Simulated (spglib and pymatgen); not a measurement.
**SiO2: one structure**

Space group R-3m, hexagonal axes (No. 166); a = b = 13.5970 Å, c = 14.8360 Å, α = β = 90.00°, γ = 120.00°

| atom | site | symmetry | x | y | z |
|---|---|---|---|---|---|
| Si | 36i | 1 | 0.0002 | 0.2288 | 0.1043 |
| O | 18f | .2 | 0.0000 | 0.2626 | 0.0000 |
| O | 18h | .m | 0.1983 | 0.0991 | 0.1211 |
| O | 18h | .m | 0.1201 | 0.2401 | 0.1303 |
| O | 18g | .2 | 0.3526 | 0.3526 | 0.5000 |

With the formal charges Si +4, O -2, give the electrostatic site potentials and the Ewald energy per formula unit.

Ewald energy -157.97 eV per SiO2 (-15241 kJ/mol). Potentials: Si (36i) -46.26 V, O (18f) 33.12 V, O (18h at 0.198, 0.099, 0.121) 33.66 V, O (18h at 0.120, 0.240, 0.130) 32.27 V, O (18g) 31.84 V (zero of potential: the cell average). This is the point-charge term alone, without repulsion, polarisation or covalency.

Coordinates from mp-17909 of the Materials Project (computed, not measured). Worked out with spglib and pymatgen to 0.01 Å.
